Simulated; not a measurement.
# Li on Re(0001): change of the work function, part 2 of 5

How does Li on the hcp site change the work function of Re(0001) as the layer fills?

Plane-wave DFT, PBE, built-in PAW (the session's first sound run).

So far, work function, upper face (eV): step 2 (the clean slab) 4.98.

## 3. The covered slab, k-mesh 6×6×1, coverage 0.25 ML

System of this step: Li/Re(0001). The cell holds 17 atoms: 16 Re and 1 Li. Its edges and angles: a = 5.520 Å, b = 5.520 Å, c = 27.125 Å, α = 90.0°, β = 90.0°, γ = 60.0°. Vacuum lies along c.

The clean slab as it ended is repeated in the plane and the adsorbate is set on one face; the cell's size fixes the coverage, and the k-mesh shrinks with it to keep the sampling density about even. Adsorbate and upper layers relax, since the dipole depends on the height.

input.yaml

```yaml
crystal:
  lattice:
    - [5.5199999999, 0.0, 0.0]
    - [2.76, 4.7804602288, 0.0]
    - [0.0, 0.0, 27.1252563103]
  atoms:
    - { symbol: Re, position: [0.3333333333, 0.3333333333, 0.3317940998] }
    - { symbol: Re, position: [0.0, 0.0, 0.4139573788] }
    - { symbol: Re, position: [0.3333333333, 0.3333333333, 0.4996401254] }
    - { symbol: Re, position: [0.0, 0.0, 0.5775816992] }
    - { symbol: Re, position: [0.3333333333, 0.8333333333, 0.3317940998] }
    - { symbol: Re, position: [0.0, 0.5, 0.4139573788] }
    - { symbol: Re, position: [0.3333333333, 0.8333333333, 0.4996401254] }
    - { symbol: Re, position: [0.0, 0.5, 0.5775816992] }
    - { symbol: Re, position: [0.8333333333, 0.3333333333, 0.3317940998] }
    - { symbol: Re, position: [0.5, 0.0, 0.4139573788] }
    - { symbol: Re, position: [0.8333333333, 0.3333333333, 0.4996401254] }
    - { symbol: Re, position: [0.5, 0.0, 0.5775816992] }
    - { symbol: Re, position: [0.8333333333, 0.8333333333, 0.3317940998] }
    - { symbol: Re, position: [0.5, 0.5, 0.4139573788] }
    - { symbol: Re, position: [0.8333333333, 0.8333333333, 0.4996401254] }
    - { symbol: Re, position: [0.5, 0.5, 0.5775816992] }
    - { symbol: Li, position: [0.3333333333, 0.3333333333, 0.6682059002] }
kpoints:
  mp_grid: { grid: [6, 6, 1] }
hamiltonian:
  xc: pbe
scf:
  occupations: { method: fermi_dirac, width: 0.1 }
  convergence: { dr2_threshold: 1.0e-08 }
efield:
  axis: 3
  dipole_correction: true
  ramp_position: 0.97
  ramp_width: 0.06
relax:
  f_tol: 0.02
  max_steps: 60
  constraints: [{ sites: [0, 1, 4, 5, 8, 9, 12, 13] }]
output:
  bader: true
  dos: { projected: true, e_range: [-8, 4] }
  write_potential: true
  write_density: true
  volumetric_format: npy
  elf: true
```

Launch:

```
> dft run input.yaml --threads 4 --pin off --max-ram 6144MiB --backend cpu --events-out ev --progress --plain --runs-dir out
```

Numbers of over 12 decimals in the logs are rounded to 6 here.

Log:

```text
[...]
Crystal: 17 atoms, lattice volume = 715.785 Å³
Basis set: ecut = 420 eV, 13945 PW (Γ), exchange–correlation on 80×80×384 points (8 copies of the dense FFT grid, shifted against one another)
Bands: 146, of which v1, the nominal top of the filled ones, is band 122 counted from 1 (121 counted from 0)
Symmetry: 6 space group operations
[...]
k-points: 7 of 36 (time reversal used)
[...]
SCF iter   1: F=—  HF=-174085.996581 eV  |F-HF|=—  |Δ(HF+E_count)|=         —  Δρ=6.48e-3  dr2=1.53e0  ethr=1.77e-3  p=0.582 e·Å  D=1.47e-1 V/Å  ΔV_dip=-3.99 eV  dr2_dipole=8.78e-1  V_vac-E_F(+/−)=1.12/5.11 eV  ⟨swp⟩=9.4  Hψ=5015  notcnv=0
[...]
SCF iter  10: F=-174085.942764 eV  HF=-174085.942764 eV  |F-HF|=2.04e-10  |Δ(HF+E_count)|=   2.69e-8  Δρ=6.51e-7  dr2=6.48e-9  ethr=4.12e-12  p=0.460 e·Å  D=1.16e-1 V/Å  ΔV_dip=-3.15 eV  dr2_dipole=9.45e-11  V_vac-E_F(+/−)=1.93/5.08 eV  ⟨swp⟩=11.6  Hψ=8119  notcnv=0
SCF 1 converged in 10 iterations: F = -174085.942764 eV  dr2 = 6.48e-9
[...]
relax step   1: F+E_penalty+E_count = -174085.94276423 eV  Δ(F+E_penalty+E_count) = +0.000e0 eV  max|allowed force component| = 5.074e-1 eV/Å  Δτ_max = 0.0000 Å  (10 SCF iters, accepted)
[...]
SCF iter   1: F=—  HF=-174086.024589 eV  |F-HF|=—  |Δ(HF+E_count)|=         —  Δρ=3.86e-3  dr2=9.21e-1  ethr=3.36e-4  p=0.460 e·Å  D=1.16e-1 V/Å  ΔV_dip=-3.15 eV  dr2_dipole=2.12e-1  V_vac-E_F(+/−)=1.94/5.10 eV  ⟨swp⟩=2.0  Hψ=3215  notcnv=0  defer=1
[...]
eigensolver tolerance schedule calibrated: the retry pair's looser diagonalisation under-reported the residual by θ = 0.11 (0.12/decade); ethr = c·dr2/N_el runs at the constant in force after the calibration composes with the one it found (an armed cap, an earlier calibration), c = 7.3e-2
[...]
SCF iter   2: F=—  HF=-174086.015292 eV  |F-HF|=—  |Δ(HF+E_count)|=   9.30e-3  Δρ=2.86e-3  dr2=3.73e-1  ethr=2.78e-4  p=0.424 e·Å  D=1.07e-1 V/Å  ΔV_dip=-2.90 eV  dr2_dipole=2.47e-2  V_vac-E_F(+/−)=2.18/5.09 eV  ⟨swp⟩=3.0  Hψ=1538  notcnv=0  defer=1
[...]
SCF iter   9: F=-174085.996276 eV  HF=-174085.996276 eV  |F-HF|=1.33e-8  |Δ(HF+E_count)|=   4.12e-8  Δρ=5.97e-7  dr2=5.97e-9  ethr=3.01e-12  p=0.415 e·Å  D=1.05e-1 V/Å  ΔV_dip=-2.85 eV  dr2_dipole=1.79e-12  V_vac-E_F(+/−)=2.24/5.09 eV  ⟨swp⟩=13.7  Hψ=7880  notcnv=0
SCF 2 converged in 9 iterations: F = -174085.996276 eV  dr2 = 5.97e-9
relax step   2: F+E_penalty+E_count = -174085.99627597 eV  Δ(F+E_penalty+E_count) = -5.351e-2 eV  max|allowed force component| = 1.812e-1 eV/Å  Δτ_max = 0.1950 Å  (9 SCF iters, accepted)
SCF iter   1: F=—  HF=-174086.014390 eV  |F-HF|=—  |Δ(HF+E_count)|=         —  Δρ=2.22e-3  dr2=2.30e-1  ethr=3.95e-4  p=0.415 e·Å  D=1.05e-1 V/Å  ΔV_dip=-2.85 eV  dr2_dipole=2.54e-2  V_vac-E_F(+/−)=2.24/5.09 eV  ⟨swp⟩=2.7  Hψ=1832  notcnv=0  defer=3
[...]
SCF iter   9: F=-174086.004763 eV  HF=-174086.004763 eV  |F-HF|=2.65e-9  |Δ(HF+E_count)|=   1.95e-8  Δρ=2.75e-7  dr2=8.98e-10  ethr=4.12e-12  p=0.421 e·Å  D=1.07e-1 V/Å  ΔV_dip=-2.89 eV  dr2_dipole=3.15e-11  V_vac-E_F(+/−)=2.19/5.08 eV  ⟨swp⟩=13.1  Hψ=7146  notcnv=0
SCF 3 converged in 9 iterations: F = -174086.004763 eV  dr2 = 8.98e-10
relax step   3: F+E_penalty+E_count = -174086.00476289 eV  Δ(F+E_penalty+E_count) = -8.487e-3 eV  max|allowed force component| = 3.364e-2 eV/Å  Δτ_max = 0.0300 Å  (9 SCF iters, accepted)
SCF iter   1: F=—  HF=-174086.004535 eV  |F-HF|=—  |Δ(HF+E_count)|=         —  Δρ=5.83e-4  dr2=1.30e-2  ethr=8.55e-5  p=0.421 e·Å  D=1.07e-1 V/Å  ΔV_dip=-2.89 eV  dr2_dipole=5.85e-4  V_vac-E_F(+/−)=2.19/5.08 eV  ⟨swp⟩=2.0  Hψ=1617  notcnv=0  defer=1
[...]
SCF iter   7: F=-174086.005383 eV  HF=-174086.005383 eV  |F-HF|=9.31e-9  |Δ(HF+E_count)|=   7.77e-8  Δρ=6.38e-7  dr2=5.80e-9  ethr=4.12e-12  p=0.422 e·Å  D=1.07e-1 V/Å  ΔV_dip=-2.89 eV  dr2_dipole=1.45e-9  V_vac-E_F(+/−)=2.19/5.09 eV  ⟨swp⟩=12.6  Hψ=7879  notcnv=0
SCF 4 converged in 7 iterations: F = -174086.005383 eV  dr2 = 5.80e-9
relax step   4: F+E_penalty+E_count = -174086.00538335 eV  Δ(F+E_penalty+E_count) = -6.205e-4 eV  max|allowed force component| = 7.021e-3 eV/Å  Δτ_max = 0.0090 Å  (7 SCF iters, accepted)
NSCF: frozen V_eff on 7 k-points
[...]
WARN: The output density's exchange-correlation potential varies sharply where the density is thin. Do not read a vacuum level from v_tot or v_xc, or from such a field of the output density. On a cell that repeats whose density bears no net charge and no dipole along the vacuum's axis use v_es (v_loc + v_h of the components); under efield.dipole_correction with no amplitude use v_es + v_field, which holds any externa [...]
SCF converged after 7 iterations
Free energy (F): -174086.005383 eV
[...]
Internal energy: -174085.622484 eV  (E = F + TS)
E sigma→0 (E₀):  -174085.813934 eV
Entropy (-TS):   -0.382899 eV (-22.523 meV/atom)
Fermi energy:    5.647154 eV
Dipole field:    D = 0.106739 V/Å  (p = 0.422224 e·Å, saw-weighted, corrected)
Work function:   Φ+ = 2.1916 eV   Φ− = 5.0869 eV
[...]
--- Forces (eV/Å), atoms counted from 1 ---
  atom   1  Re    -0.00000000     0.00000000     1.24205694
  atom   2  Re    -0.00000000    -0.00000000    -1.30644546
  atom   3  Re     0.00000000     0.00000000     0.00381915
  atom   4  Re     0.00000000    -0.00000000    -0.00025635
  atom   5  Re    -0.00178575     0.00103100     1.28942604
  atom   6  Re     0.00674972    -0.00389696    -1.26702488
  atom   7  Re     0.00225728    -0.00130324     0.00194225
  atom   8  Re     0.00063731    -0.00036795    -0.00176366
  atom   9  Re    -0.00000000    -0.00206201     1.28942604
  atom  10  Re     0.00000000     0.00779391    -1.26702488
  atom  11  Re     0.00000000     0.00260649     0.00194225
  atom  12  Re     0.00000000     0.00073590    -0.00176366
  atom  13  Re     0.00178575     0.00103100     1.28942604
  atom  14  Re    -0.00674972    -0.00389696    -1.26702488
  atom  15  Re    -0.00225728    -0.00130324     0.00194225
  atom  16  Re    -0.00063731    -0.00036795    -0.00176366
  atom  17  Li     0.00000000     0.00000000    -0.00702145
  max |Σ_I F_I| component: 1.08e-4 eV/Å
--- Band table (eV; the first three rows and the last of 7) ---
  k-point 0: bands = [... 118 lower, 6.2235, 6.3573, 6.3573, 6.5295, 6.5295, 7.0361, 7.4303, 7.4303, ... 20 higher]
  k-point 1: bands = [... 118 lower, 5.7994, 5.9060, 5.9241, 6.3592, 6.4024, 6.6103, 6.6139, 6.6490, ... 20 higher]
  k-point 2: bands = [... 118 lower, 5.1927, 5.2431, 5.2533, 5.2565, 5.4521, 5.5601, 6.2036, 6.3529, ... 20 higher]
  k-point 6: bands = [... 118 lower, 5.3471, 5.3515, 5.4887, 5.6875, 5.6911, 5.6917, 6.0601, 6.1085, ... 20 higher]
--- Relaxed structure (4 steps of the walk, 4 accepted, 0 SCFs on fresh bases) ---
  F+E_penalty+E_count = -174086.00538335 eV   max|allowed force component| = 7.021e-3 eV/Å
  atoms:
    - { symbol: Re, position: [0.333333, 0.333333, 0.331794] }
    - { symbol: Re, position: [1.6326809185093853e-17, 1.6326809185093856e-17, 0.413957] }
    - { symbol: Re, position: [0.333333, 0.333333, 0.499869] }
    - { symbol: Re, position: [1.6326809185093853e-17, 1.6326809185093856e-17, 0.579078] }
    - { symbol: Re, position: [0.333333, 0.833333, 0.331794] }
    - { symbol: Re, position: [0.0, 0.5, 0.413957] }
    - { symbol: Re, position: [0.332567, 0.833716, 0.499694] }
    - { symbol: Re, position: [-0.00334899, 0.501674, 0.577563] }
    - { symbol: Re, position: [0.833333, 0.333333, 0.331794] }
    - { symbol: Re, position: [0.500000, 1.632680918509386e-17, 0.413957] }
    - { symbol: Re, position: [0.833716, 0.332567, 0.499694] }
    - { symbol: Re, position: [0.501674, -0.00334899, 0.577563] }
    - { symbol: Re, position: [0.833333, 0.833333, 0.331794] }
    - { symbol: Re, position: [0.5, 0.500000, 0.413957] }
    - { symbol: Re, position: [0.833716, 0.833716, 0.499694] }
    - { symbol: Re, position: [0.501674, 0.501674, 0.577563] }
    - { symbol: Li, position: [0.333333, 0.333333, 0.661439] }
--- Bader charges: 17 sites ---
  site symbol  charge [e]  shift [e]
     0     Re     -0.0704     0.0001
     1     Re      0.0585     0.0001
     2     Re      0.0703     0.0002
     3     Re     -0.1540     0.0002
     4     Re     -0.0690     0.0001
     5     Re      0.0599     0.0001
     6     Re      0.0767     0.0002
     7     Re     -0.3193     0.0004
     8     Re     -0.0690     0.0001
     9     Re      0.0599     0.0001
    10     Re      0.0767     0.0002
    11     Re     -0.3194     0.0004
    12     Re     -0.0690     0.0001
    13     Re      0.0599     0.0001
    14     Re      0.0767     0.0002
    15     Re     -0.3194     0.0004
    16     Li      0.8508     0.0007
  estimated error of the sums over rays = 7.1e-4 e
```

It took 2.3 min on 4 threads of Arm Neoverse V1, shared host; peak memory 2.5 GiB; 9 min of CPU time.

Relaxation path:

```
step  energy less that of the first step (eV)  largest force component (eV/Å)
   1                                   0.0000                          0.5074
   2                                  -0.0535                          0.1812
   3                                  -0.0620                          0.0336
   4                                  -0.0626                          0.0070
```

Forces are held to the 6 operations that the run works with; a distortion that breaks them can't arise in this run.

The atoms that moved most (Å):

```csv
atom,dx,dy,dz,length
Li17,0.000,0.000,-0.184,0.184
Re4,0.000,0.000,0.041,0.041
Re16,0.014,0.008,0.000,0.016
Re12,0.000,-0.016,0.000,0.016
Re8,-0.014,0.008,0.000,0.016
Re3,0.000,0.000,0.006,0.006
```

Final coordinates:

```xyz
17
Lattice="5.5200 0.0000 0.0000 2.7600 4.7805 0.0000 0.0000 0.0000 27.1253" Properties=species:S:1:pos:R:3
Re    2.7600    1.5935    9.0000
Re    0.0000    0.0000   11.2287
Re    2.7600    1.5935   13.5591
Re    0.0000    0.0000   15.7076
Re    4.1400    3.9837    9.0000
Re    1.3800    2.3902   11.2287
Re    4.1368    3.9855   13.5543
Re    1.3661    2.3982   15.6666
Re    5.5200    1.5935    9.0000
Re    2.7600    0.0000   11.2287
Re    5.5200    1.5898   13.5543
Re    2.7600   -0.0160   15.6666
Re    6.9000    3.9837    9.0000
Re    4.1400    2.3902   11.2287
Re    6.9032    3.9855   13.5543
Re    4.1539    2.3982   15.6666
Li    2.7600    1.5935   17.9417
```

This step gave:

| Quantity | Value |
| --- | --- |
| energy at zero smearing | -174085.8139 eV |
| work function, upper face | 2.192 eV |
| work function, lower face | 5.087 eV |
| dipole along the normal | 0.4222 e·Å |
| step between the vacuum levels | -2.895 eV |

Running mean over 2.2287 Å of the planar mean; the ramp of the sawtooth is left out. Table of electron's electrostatic potential energy less the Fermi level by z:

```csv
z (Å),electron's electrostatic potential energy less the Fermi level (eV)
3.5,5.09
4.0,5.09
4.5,5.08
5.0,5.08
5.5,5.05
6.0,4.97
6.5,4.67
7.0,3.59
7.5,0.0456
8.0,-6.12
8.5,-11.3
9.0,-13.0
9.5,-13.2
10.0,-13.3
10.5,-13.4
11.0,-13.4
11.5,-13.2
12.0,-12.5
12.5,-12.3
13.0,-12.8
13.5,-13.4
14.0,-14.0
14.5,-14.6
15.0,-14.3
15.5,-13.5
16.0,-12.4
16.5,-8.76
17.0,-3.27
17.5,0.641
18.0,1.64
18.5,1.64
19.0,1.75
19.5,2.00
20.0,2.11
20.5,2.16
21.0,2.18
21.5,2.19
22.0,2.19
22.5,2.19
23.0,2.19
23.5,2.19
24.0,2.19
```

The density of states has structure finer than the step of the table below, so its rows give means over 0.25 eV, whole bins alone (the curve runs from -8 to 1.98 eV). Peaks (eV: height): -4.030: 43.5, -2.410: 39.9, -1.530: 38.0, -1.290: 39.4, -1.140: 39.5, -0.270: 54.4, 0.840: 46.6.

The density of states by energy, zero at the Fermi level; means over each step:

```csv
energy (eV),density of states (states/eV a cell)
-7.75,1.72
-7.50,2.34
-7.25,1.76
-7.00,2.32
-6.75,1.86
-6.50,3.30
-6.25,6.94
-6.00,8.67
-5.75,13.6
-5.50,11.8
-5.25,14.8
-5.00,18.5
-4.75,15.8
-4.50,9.88
-4.25,14.8
-4.00,17.2
-3.75,17.8
-3.50,8.36
-3.25,20.0
-3.00,12.7
-2.75,7.63
-2.50,22.2
-2.25,20.9
-2.00,18.8
-1.75,17.7
-1.50,27.9
-1.25,31.0
-1.00,24.0
-0.75,21.7
-0.50,18.9
-0.25,25.3
0.00,10.3
0.25,8.65
0.50,11.1
0.75,19.8
1.00,14.7
1.25,13.1
1.50,14.1
1.75,20.2
```

Projected DOS per atom over height of the atomic layer and energy from the Fermi level. Layers: Re4 Re4 Re4 Re4 Li from below.

Ten even steps from '0' (0.00 states/eV) to '9' (2.12 states/eV), each cell a mean:
```
54353
42232
53340
22220
44330
65550
75570
95790
63360
76560
22230
45440
45440
44440
34330
45540
24530
13420
11110
00000
00000
00000
```
Columns: height of the atomic layer (Å) from 9 to 17.9; rows upwards: energy from the Fermi level (eV) from -7.96 to 1.95.

Valence density in the ca plane at fractional y = 0.333, with atoms of Re and Li within 0.2 Å of it. It is the smooth field of the valence electrons, not physical close to the nuclei.

Ten steps, logarithmic in the rise over the least value, from '0' (0.0 e/Å³) to '9' (6.8 e/Å³), each cell a mean:
```
88644444434578754444432100000000000000000000
99854344334799974444332100000000000000000000
99864333334799974443332100000000000000000000
99754444434689864444432100000000000000000000
66544455433467644455432110000000000000000000
44434566543344444566542110000000000000000000
44434566543344444566542110000000000000000000
66544455443467644455432211000000000000000000
99754444434689864444332257510000000000000000
99864333334799974433332379820000000000000000
99854344334799974444332268710000000000000000
88644444434578754444432224200000000000000000
55444566543455544456542210000000000000000000
44334566543344444566642110000000000000000000
55444566543455544466542110000000000000000000
```
Columns run along c (16.0 Å, from fractional 0.33 to 0.92 of the cell), rows up along a (5.5 Å). Atoms in or near the plane, at fractional coordinates: Re at (0.33, 0.33), Re at (0.50, 0.33), Re at (0.33, 0.83), Re at (0.50, 0.83), Li at (0.66, 0.33).

ELF in the ca plane at fractional y = 0.333, with atoms of Re and Li within 0.2 Å of it. It is the smooth field of the valence electrons, not physical close to the nuclei.

Ten even steps from '0' (0.00 × 1e-1) to '9' (9.86 × 1e-1), each cell a mean:
```
66434322333356533322333332211000000000000000
56634333442565643333444432211000000000000000
45634433442564652334455432210000000000000000
66534323342466633333344332211000000000000000
44333223233234333323223333221000000000000000
33332244223333333234322333221100000000000000
33332244223333333234323331101000000000000000
44333233233234323323234300000000000000000000
67534323342467643333345126600000000000000000
45634433442564652334455169930000000000000000
66634333442566643333455149820000000000000000
65434322333356533322334202100000000000000000
33233233223233233233323310000000000000000000
33332244223333333234322332211100000000000000
32233233223223233233322333221100000000000000
```
Columns run along c (16.0 Å, from fractional 0.33 to 0.92 of the cell), rows up along a (5.5 Å). Atoms in or near the plane, at fractional coordinates: Re at (0.33, 0.33), Re at (0.50, 0.33), Re at (0.33, 0.83), Re at (0.50, 0.83), Li at (0.66, 0.33).

Electrostatic potential energy in the ca plane at fractional y = 0.333, with atoms of Re and Li within 0.2 Å of it. With pseudopotentials it is smooth inside the atoms' cores, unlike the true potential.

Ten even steps from '0' (-59 eV) to '9' (9 eV), each cell a mean:
```
22589888898632368888899999999999999999999999
00269999998300048999999999999999999999999999
00169999998300038999999999999999999999999999
00379988998510158988999999999999999999999999
55789877899855689877899999999999999999999999
88998755789988899755689999999999999999999999
88998755789988899755689999999999999999999999
45789877899854689877899998899999999999999999
00379988998510158998999976689999999999999999
00169999998300038999999853579999999999999999
00279999998300048999999864589999999999999999
22589888898632378888899987889999999999999999
77898766789877789866789999999999999999999999
88998744689998999754689999999999999999999999
77898766789877789865789999999999999999999999
```
Columns run along c (16.0 Å, from fractional 0.33 to 0.92 of the cell; values clipped at the 3rd and 97th percentile), rows up along a (5.5 Å). Atoms in or near the plane, at fractional coordinates: Re at (0.33, 0.33), Re at (0.50, 0.33), Re at (0.33, 0.83), Re at (0.50, 0.83), Li at (0.66, 0.33).

The relaxation took 4 steps and lowered the energy by 0.063 eV; the largest force on the free atoms ends at 0.0070 eV/Å.

By hand: a sheet of dipoles makes a step −p/(ε₀A) in the electron's potential. With e/ε₀ = 180.95 V·Å, p = 0.4222 e·Å and A = 26.39 Å², that is −180.95 × (0.4222) / 26.39 = -2.895 eV, and the two vacuum levels of the run differ by -2.895 eV.

The covered face has 2.19 eV, -2.79 eV against the clean one; the bare back face has moved by -0.04 eV, a measure of how thin the slab is.

[end of part 2 of 5]

[Logs are printed without paths, hosts, clocks, repeated set-up lines and the standing remarks that a program may print on its own settings, such as how far it seeks lower states.]

[Hosts, paths, dates, database ids (printed as entryN), source tags and the programs' standing remarks are cut or masked in the printed files.]

[Maps of the electrostatic potential energy from the program leave out the sawtooth potential of an applied field or a dipole correction, so their vacuum need not be flat; planar profiles and work functions include it.]

[The density of states shown here was stored with 400 of the rows of the run's finer table, so its peaks can read low, often by over a quarter, or be missed, and its means over a window can be off by a tenth or more.]
